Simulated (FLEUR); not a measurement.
Band structure of MgGa₃ (P-6m2, 4 atoms in the cell).

```yaml
crystal:
  lattice:
    - [3.21228, 0.00000, 0.00000]
    - [-1.60614, 2.78192, 0.00000]
    - [0.00000, 0.00000, 8.86410]
  atoms:
    - { symbol: Mg, position: [0.00000, 0.00000, 0.50000] }
    - { symbol: Ga, position: [0.00000, 0.00000, 0.00000] }
    - { symbol: Ga, position: [0.66667, 0.33333, 0.75686] }
    - { symbol: Ga, position: [0.66667, 0.33333, 0.24314] }
```

Method: LDA (Vosko-Wilk-Nusair), all-electron FLAPW (FLEUR), scalar-relativistic valence in FLEUR.

Settings: Kmax = 4 1/bohr; GmaxXC = 14 1/bohr; xcFunctional = vwn; jspins = 1; l_soc = F; mode = hist; fermiSmearingEnergy = 0.00367493 Htr; mesh (inpgen div1-3) = 8 8 3; inpgen gamma flag = true; Gmax = 14 1/bohr; numbands = 0; maxIterBroyd = 25; imix = Anderson; alpha = 0.05.

The starting cell comes from a database of computed structures (which also holds hypothetical and non-ambient phases and stackings), without a prior relaxation at this level. Values depend on the basis (sphere radii, cutoffs, local orbitals), which need not be converged.

These are the values that this program gave, and no reference: the default basis lacks the next d shell.

Levels in eV from the Fermi level, bands 21 to 28:
| point | 21 | 22 | 23 | 24 | 25 | 26 | 27 | 28 |
|---|---|---|---|---|---|---|---|---|
| Γ | -8.80 | -7.37 | -2.49 | -1.67 | 6.77 | 7.00 | 7.00 | 7.83 |
| M | -5.07 | -4.63 | -3.03 | -2.94 | -1.73 | 1.58 | 2.60 | 3.23 |
| K | -4.51 | -3.63 | -2.46 | -1.85 | -1.64 | -0.69 | -0.31 | 0.23 |
| A | -9.31 | -6.05 | -4.95 | 2.10 | 2.36 | 7.15 | 7.15 | 7.84 |
| L | -5.11 | -4.92 | -3.56 | -1.78 | -0.61 | -0.42 | 0.83 | 3.35 |
| H | -4.47 | -4.11 | -2.25 | -2.20 | -1.49 | -0.40 | 0.48 | 0.72 |
